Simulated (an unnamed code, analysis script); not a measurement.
# Collinear and non-collinear states of CaMn2P2, part 2 of 3

Aim: rank collinear and non-collinear patterns of moments in one cell of CaMn2P2.

unnamed code; PBEsol, PAW set soft_1 (files made for PBE).

So far, largest spin moment in the atom's sphere (μB): step 2 (the collinear state) 1.80.

### 4. Start: ferro

Level of this step: unnamed-code DFT on spinors from a typed pattern of moment directions; PBEsol, PAW set soft_1; PAW set soft_1 (unnamed code).

The parallel pattern comes first.

input.yaml

```yaml
crystal:
  lattice:
    - [3.7945547274, 0.0, 0.0]
    - [-1.8972773637, 3.28618079, 0.0]
    - [0.0, 0.0, 13.563488]
  atoms:
    - { symbol: Ca, position: [0.0, 0.0, 0.0] }
    - { symbol: Ca, position: [0.0, 0.0, 0.5] }
    - { symbol: Mn, position: [0.33333333, 0.66666667, 0.308325], spin: 1.8, spin_axis: [0.0, 0.0, 1.0] }
    - { symbol: Mn, position: [0.33333333, 0.66666667, 0.808325], spin: 1.8, spin_axis: [0.0, 0.0, 1.0] }
    - { symbol: Mn, position: [0.66666667, 0.33333333, 0.191675], spin: 1.8, spin_axis: [0.0, 0.0, 1.0] }
    - { symbol: Mn, position: [0.66666667, 0.33333333, 0.691675], spin: 1.8, spin_axis: [0.0, 0.0, 1.0] }
    - { symbol: P, position: [0.66666667, 0.33333333, 0.3590025] }
    - { symbol: P, position: [0.66666667, 0.33333333, 0.8590025] }
    - { symbol: P, position: [0.33333333, 0.66666667, 0.1409975] }
    - { symbol: P, position: [0.33333333, 0.66666667, 0.6409975] }
kpoints:
  mp_grid: { grid: [12, 12, 3] }
hamiltonian:
  xc: pbesol
  pseudopotentials: { kind: paw, paw: { folder: soft_1 }, xc_functional: pbe }
scf:
  occupations: { method: fermi_dirac, width: 0.05 }
  max_iter: 120
  convergence: { dr2_threshold: 1.0e-08 }
  lower_state_search: "off"
basis:
  ecutwfc: 420.0
magnetization:
  noncollinear: true
```

On the command line:

```bash
$ dft run input.yaml --threads 2 --pin off --max-ram 5632MiB --backend cpu --events-out ev --progress --plain --runs-dir out
```

Numbers of over 12 decimals in the logs are rounded to 6 here.

What it wrote:

```text
[...]
Crystal: 10 atoms, lattice volume = 169.131 Å³
Basis set: ecut = 420 eV, 3321 PW (Γ)
Bands: 120, of which v1, the nominal top of the filled ones, is band 100 counted from 1 (99 counted from 0)
Symmetry: 24 space group operations + 24 with time reversal
Moments: of one size on atoms that these operations exchange, one fixing the others by the rotation that the starting moments gave each, and all in one plane where the starting moments lie in one or along one axis (crystal.symmetry.detect: false holds none)
k-points: 50 of 432
[...]
Starting moments: Σ|m| = 7.2 μB on 4 of 10 sites
[...]
SCF iter   1: F=—  HF=-22030.764434 eV  |F-HF|=—  |Δ(HF+E_count)|=         —  Δρ=4.31e-2  dr2=5.81e0  dr2_m=1.32e-1  ethr=3.10e-3  |M|=6.48e0 ∫|m|=7.15e0 μB  |m|>n=0.0e0 m-floor=0.0e0 τ_xc=0.0e0  β_m=1.00  ⟨swp⟩=10.3  Hψ=28605  notcnv=0  defer=4
[...]
spin=Noncollinear: Kerker preconditioning applied to the charge; magnetization (m_x, m_y, m_z) channels mix plain (no charge-response kernel on spin).
SCF iter   2: F=—  HF=-22030.354056 eV  |F-HF|=—  |Δ(HF+E_count)|=   4.10e-1  Δρ=3.22e-2  dr2=2.48e0  dr2_m=4.86e-2  ethr=3.10e-3  |M|=6.66e0 ∫|m|=7.60e0 μB  |m|>n=0.0e0 m-floor=0.0e0 τ_xc=0.0e0  β_m=1.00  ⟨swp⟩=3.1  Hψ=8025  notcnv=0  defer=105
[...]
SCF iter   9: F=—  HF=-22029.701881 eV  |F-HF|=—  |Δ(HF+E_count)|=   5.01e-3  Δρ=8.52e-4  dr2=1.24e-4  dr2_m=2.81e-4  ethr=4.97e-7  |M|=7.31e0 ∫|m|=8.28e0 μB  |m|>n=0.0e0 m-floor=0.0e0 τ_xc=0.0e0  β_m=0.30  ⟨swp⟩=2.3  Hψ=11459  notcnv=0  defer=167
[...]
spin-set hold released at iteration 9 (site moments contracting): the magnetisation degrees of freedom join the quasi-Newton model from the next iteration; the mixer history was flushed
SCF iter  10: F=—  HF=-22029.706106 eV  |F-HF|=—  |Δ(HF+E_count)|=   4.22e-3  Δρ=1.34e-3  dr2=4.82e-5  dr2_m=7.00e-4  ethr=1.24e-7  |M|=7.34e0 ∫|m|=8.31e0 μB  |m|>n=0.0e0 m-floor=0.0e0 τ_xc=0.0e0  β_m=0.51  ⟨swp⟩=2.8  Hψ=11125  notcnv=0  defer=167
[...]
SCF iter  17: F=-22029.712244 eV  HF=-22029.712244 eV  |F-HF|=1.74e-9  |Δ(HF+E_count)|=   3.42e-9  Δρ=1.25e-6  dr2=3.37e-9  dr2_m=1.19e-11  ethr=1.00e-11  |M|=7.49e0 ∫|m|=8.49e0 μB  |m|>n=0.0e0 m-floor=0.0e0 τ_xc=0.0e0  ⟨swp⟩=11.6  Hψ=27354  notcnv=0
SCF 1 converged in 17 iterations: F = -22029.712244 eV  dr2 = 3.37e-9
[...]
SCF converged after 17 iterations
Stability not checked: this state was not tested for a lower state beside it, because this non-collinear magnet's GGA is evaluated by the locally collinear projection, under which the energy is not smooth in the magnetisation (locally_collinear_gga; see scf.lower_state_search)
Magnetization: |M| = 7.4947 μB,  M = (+0.0000, +0.0000, +7.4947) μB
Absolute magnetization: 8.4967 μB (∫|m|, with the PAW one-centre terms)
Moment direction: held on its axis by an average over the rotations of spin about it
  site 0: m = (+0.0000, +0.0000, -0.0050) μB, |m| = 0.0050 μB  (R = 1.20 Å)
  site 1: m = (+0.0000, +0.0000, -0.0050) μB, |m| = 0.0050 μB  (R = 1.20 Å)
  site 2: m = (+0.0000, +0.0000, +1.8048) μB, |m| = 1.8048 μB  (R = 0.94 Å)
  site 3: m = (+0.0000, +0.0000, +1.8048) μB, |m| = 1.8048 μB  (R = 0.94 Å)
  site 4: m = (+0.0000, +0.0000, +1.8048) μB, |m| = 1.8048 μB  (R = 0.94 Å)
  site 5: m = (+0.0000, +0.0000, +1.8048) μB, |m| = 1.8048 μB  (R = 0.94 Å)
  site 6: m = (+0.0000, +0.0000, -0.0742) μB, |m| = 0.0742 μB  (R = 0.94 Å)
  site 7: m = (+0.0000, +0.0000, -0.0742) μB, |m| = 0.0742 μB  (R = 0.94 Å)
  site 8: m = (+0.0000, +0.0000, -0.0742) μB, |m| = 0.0742 μB  (R = 0.94 Å)
  site 9: m = (+0.0000, +0.0000, -0.0742) μB, |m| = 0.0742 μB  (R = 0.94 Å)
Free energy (F): -22029.712244 eV
[...]
Internal energy: -22029.657669 eV  (E = F + TS)
E sigma→0 (E₀):  -22029.684956 eV
Entropy (-TS):   -0.054575 eV (-5.457 meV/atom)
Fermi energy:    10.886727 eV
[...]
```

It took 2.9 min on 2 threads of Arm Neoverse V2, shared host; peak memory 1.7 GiB.

It ends ferromagnetic; the largest site carries 1.80 μB.

Spin moment in the atom's sphere by atom:

```
atom  x (μB)  y (μB)  z (μB)  size
 Ca1    0.00    0.00   -0.01  0.01
 Ca2    0.00    0.00   -0.01  0.01
 Mn3    0.00    0.00    1.80  1.80
 Mn4    0.00    0.00    1.80  1.80
 Mn5    0.00    0.00    1.80  1.80
 Mn6    0.00    0.00    1.80  1.80
  P7    0.00    0.00   -0.07  0.07
  P8    0.00    0.00   -0.07  0.07
  P9    0.00    0.00   -0.07  0.07
 P10    0.00    0.00   -0.07  0.07
```

### 5. Start: random 1

Random directions favour no pattern, so the moments can find one that was not thought of.

input.yaml, the sections that differ from step 4:

```yaml
crystal:
  lattice:
    - [3.7945547274, 0.0, 0.0]
    - [-1.8972773637, 3.28618079, 0.0]
    - [0.0, 0.0, 13.563488]
  atoms:
    - { symbol: Ca, position: [0.0, 0.0, 0.0] }
    - { symbol: Ca, position: [0.0, 0.0, 0.5] }
    - { symbol: Mn, position: [0.33333333, 0.66666667, 0.308325], spin: 1.8, spin_axis: [-0.406748, -0.870929, -0.275753] }
    - { symbol: Mn, position: [0.33333333, 0.66666667, 0.808325], spin: 1.8, spin_axis: [-0.15508, -0.808309, 0.567968] }
    - { symbol: Mn, position: [0.66666667, 0.33333333, 0.191675], spin: 1.8, spin_axis: [0.259177, 0.075644, -0.962863] }
    - { symbol: Mn, position: [0.66666667, 0.33333333, 0.691675], spin: 1.8, spin_axis: [-0.997448, 0.048563, -0.052336] }
    - { symbol: P, position: [0.66666667, 0.33333333, 0.3590025] }
    - { symbol: P, position: [0.66666667, 0.33333333, 0.8590025] }
    - { symbol: P, position: [0.33333333, 0.66666667, 0.1409975] }
    - { symbol: P, position: [0.33333333, 0.66666667, 0.6409975] }
output:
  write_density: true
  write_potential: true
  elf: true
  volumetric_format: npy
# kpoints, hamiltonian, scf, basis, magnetization: as in step 4
```

What it wrote:

```text
[...]
Crystal: 10 atoms, lattice volume = 169.131 Å³
Basis set: ecut = 420 eV, 3321 PW (Γ)
Bands: 120, of which v1, the nominal top of the filled ones, is band 100 counted from 1 (99 counted from 0)
Symmetry: 6 space group operations
[...]
k-points: 93 of 432
[...]
Starting moments: Σ|m| = 7.2 μB on 4 of 10 sites
[...]
k-point 0: bands = [... 96 lower, 11.6270, 11.6270, 11.6270, 11.6270, 11.7152, 11.7153, 12.5708, 12.5708, ... 16 higher]
  k-point 1: bands = [... 96 lower, 11.6236, 11.6236, 11.6237, 11.6237, 11.9354, 11.9355, 12.5119, 12.5119, ... 16 higher]
  k-point 2: bands = [... 96 lower, 11.6236, 11.6236, 11.6237, 11.6237, 11.9354, 11.9355, 12.5119, 12.5119, ... 16 higher]
  k-point 92: bands = [... 96 lower, 10.0814, 10.0814, 10.5138, 10.5138, 10.5138, 10.5138, 11.0910, 11.0910, ... 16 higher]
[key lines of the parts left out:]
SCF converged after 65 iterations
Magnetization: |M| = 0.0020 μB,  M = (-0.0014, +0.0013, -0.0008) μB
Free energy (F): -22029.776082 eV
Fermi energy:    10.900923 eV
```

Run time: 23 min. Hardware: 2 threads; peak memory 2.7 GiB.

It ends antiferromagnetic; the largest site carries 1.85 μB.

Spin moment in the atom's sphere by atom:

```
atom  x (μB)  y (μB)  z (μB)  size
 Ca1    0.00    0.00    0.00  0.00
 Ca2    0.00    0.00    0.00  0.00
 Mn3    0.89   -0.05   -1.63  1.85
 Mn4   -0.89    0.05    1.63  1.85
 Mn5    0.89   -0.05   -1.63  1.85
 Mn6   -0.89    0.05    1.63  1.85
  P7   -0.04    0.00    0.07  0.07
  P8    0.04    0.00   -0.07  0.07
  P9   -0.04    0.00    0.07  0.07
 P10    0.04    0.00   -0.07  0.07
```

### 6. Start: collinear +-+-

input.yaml, the sections that differ from step 5:

```yaml
crystal:
  lattice:
    - [3.7945547274, 0.0, 0.0]
    - [-1.8972773637, 3.28618079, 0.0]
    - [0.0, 0.0, 13.563488]
  atoms:
    - { symbol: Ca, position: [0.0, 0.0, 0.0] }
    - { symbol: Ca, position: [0.0, 0.0, 0.5] }
    - { symbol: Mn, position: [0.33333333, 0.66666667, 0.308325], spin: 1.8, spin_axis: [0.0, 0.0, 1.0] }
    - { symbol: Mn, position: [0.33333333, 0.66666667, 0.808325], spin: 1.8, spin_axis: [0.0, 0.0, -1.0] }
    - { symbol: Mn, position: [0.66666667, 0.33333333, 0.191675], spin: 1.8, spin_axis: [0.0, 0.0, 1.0] }
    - { symbol: Mn, position: [0.66666667, 0.33333333, 0.691675], spin: 1.8, spin_axis: [0.0, 0.0, -1.0] }
    - { symbol: P, position: [0.66666667, 0.33333333, 0.3590025] }
    - { symbol: P, position: [0.66666667, 0.33333333, 0.8590025] }
    - { symbol: P, position: [0.33333333, 0.66666667, 0.1409975] }
    - { symbol: P, position: [0.33333333, 0.66666667, 0.6409975] }
# kpoints, hamiltonian, scf, basis, magnetization: as in step 5
# output: removed
```

What it wrote:

```text
[...]
Crystal: 10 atoms, lattice volume = 169.131 Å³
Basis set: ecut = 420 eV, 3321 PW (Γ)
Bands: 120, of which v1, the nominal top of the filled ones, is band 100 counted from 1 (99 counted from 0)
Symmetry: 24 space group operations + 24 with time reversal
[...]
k-points: 50 of 432
[...]
Starting moments: Σ|m| = 7.2 μB on 4 of 10 sites
[...]
site 7: m = (+0.0000, +0.0000, +0.0746) μB, |m| = 0.0746 μB  (R = 0.94 Å)
  site 8: m = (+0.0000, +0.0000, -0.0746) μB, |m| = 0.0746 μB  (R = 0.94 Å)
  site 9: m = (+0.0000, +0.0000, +0.0746) μB, |m| = 0.0746 μB  (R = 0.94 Å)
Free energy (F): -22029.776082 eV
[...]
Internal energy: -22029.724495 eV  (E = F + TS)
E sigma→0 (E₀):  -22029.750289 eV
Entropy (-TS):   -0.051587 eV (-5.159 meV/atom)
Fermi energy:    10.900935 eV
[...]
[key lines of the parts left out:]
SCF converged after 16 iterations
Magnetization: |M| = 0.0000 μB,  M = (+0.0000, +0.0000, +0.0000) μB
```

Elapsed: 2.7 min, on 2 threads; peak memory 1.8 GiB; 5.3 min of CPU time.

It ends antiferromagnetic; the largest site carries 1.85 μB.

Spin moment in the atom's sphere by atom:

```
atom  x (μB)  y (μB)  z (μB)  size
 Ca1    0.00    0.00    0.00  0.00
 Ca2    0.00    0.00    0.00  0.00
 Mn3    0.00    0.00    1.85  1.85
 Mn4    0.00    0.00   -1.85  1.85
 Mn5    0.00    0.00    1.85  1.85
 Mn6    0.00    0.00   -1.85  1.85
  P7    0.00    0.00   -0.07  0.07
  P8    0.00    0.00    0.07  0.07
  P9    0.00    0.00   -0.07  0.07
 P10    0.00    0.00    0.07  0.07
```

### 7. Start: collinear ++--

input.yaml, the sections that differ from step 6:

```yaml
crystal:
  lattice:
    - [3.7945547274, 0.0, 0.0]
    - [-1.8972773637, 3.28618079, 0.0]
    - [0.0, 0.0, 13.563488]
  atoms:
    - { symbol: Ca, position: [0.0, 0.0, 0.0] }
    - { symbol: Ca, position: [0.0, 0.0, 0.5] }
    - { symbol: Mn, position: [0.33333333, 0.66666667, 0.308325], spin: 1.8, spin_axis: [0.0, 0.0, 1.0] }
    - { symbol: Mn, position: [0.33333333, 0.66666667, 0.808325], spin: 1.8, spin_axis: [0.0, 0.0, 1.0] }
    - { symbol: Mn, position: [0.66666667, 0.33333333, 0.191675], spin: 1.8, spin_axis: [0.0, 0.0, -1.0] }
    - { symbol: Mn, position: [0.66666667, 0.33333333, 0.691675], spin: 1.8, spin_axis: [0.0, 0.0, -1.0] }
    - { symbol: P, position: [0.66666667, 0.33333333, 0.3590025] }
    - { symbol: P, position: [0.66666667, 0.33333333, 0.8590025] }
    - { symbol: P, position: [0.33333333, 0.66666667, 0.1409975] }
    - { symbol: P, position: [0.33333333, 0.66666667, 0.6409975] }
# kpoints, hamiltonian, scf, basis, magnetization: as in step 6
```

What it wrote:

```text
[...]
Crystal: 10 atoms, lattice volume = 169.131 Å³
Basis set: ecut = 420 eV, 3321 PW (Γ)
Bands: 120, of which v1, the nominal top of the filled ones, is band 100 counted from 1 (99 counted from 0)
Symmetry: 24 space group operations + 24 with time reversal
[...]
k-points: 50 of 432
[...]
Starting moments: Σ|m| = 7.2 μB on 4 of 10 sites
[...]
site 7: m = (+0.0000, +0.0000, -0.0213) μB, |m| = 0.0213 μB  (R = 0.94 Å)
  site 8: m = (+0.0000, +0.0000, +0.0213) μB, |m| = 0.0213 μB  (R = 0.94 Å)
  site 9: m = (+0.0000, +0.0000, +0.0213) μB, |m| = 0.0213 μB  (R = 0.94 Å)
Free energy (F): -22029.680157 eV
[...]
Internal energy: -22029.602806 eV  (E = F + TS)
E sigma→0 (E₀):  -22029.641481 eV
Entropy (-TS):   -0.077351 eV (-7.735 meV/atom)
Fermi energy:    10.948143 eV
[...]
[key lines of the parts left out:]
SCF converged after 20 iterations
Magnetization: |M| = 0.0000 μB,  M = (+0.0000, +0.0000, +0.0000) μB
```

The job ended after 3.2 min (2 threads; peak memory 1.8 GiB).

It ends antiferromagnetic; the largest site carries 2.26 μB.

Spin moment in the atom's sphere by atom:

```
atom  x (μB)  y (μB)  z (μB)  size
 Ca1    0.00    0.00    0.00  0.00
 Ca2    0.00    0.00    0.00  0.00
 Mn3    0.00    0.00    2.26  2.26
 Mn4    0.00    0.00    2.26  2.26
 Mn5    0.00    0.00   -2.26  2.26
 Mn6    0.00    0.00   -2.26  2.26
  P7    0.00    0.00   -0.02  0.02
  P8    0.00    0.00   -0.02  0.02
  P9    0.00    0.00    0.02  0.02
 P10    0.00    0.00    0.02  0.02
```

Between step 5 and this run (other starting moments and pattern collinear ++--) the value for the largest spin moment in the atom's sphere moves from 1.85 μB to 2.26 μB (+22 %).

(Part 2 of 3 ends here.)

[Logs and program files are shortened in this print: banners, set-up blocks, solver, clock and traceback lines can be left out without a mark of their own.]

[Logs are printed without paths, hosts, clocks, repeated set-up lines and the standing remarks that a program may print on its own settings, such as how far it seeks lower states.]

[Hosts, paths, dates, database ids (printed as entryN), source tags and the programs' standing remarks are cut or masked in the printed files.]
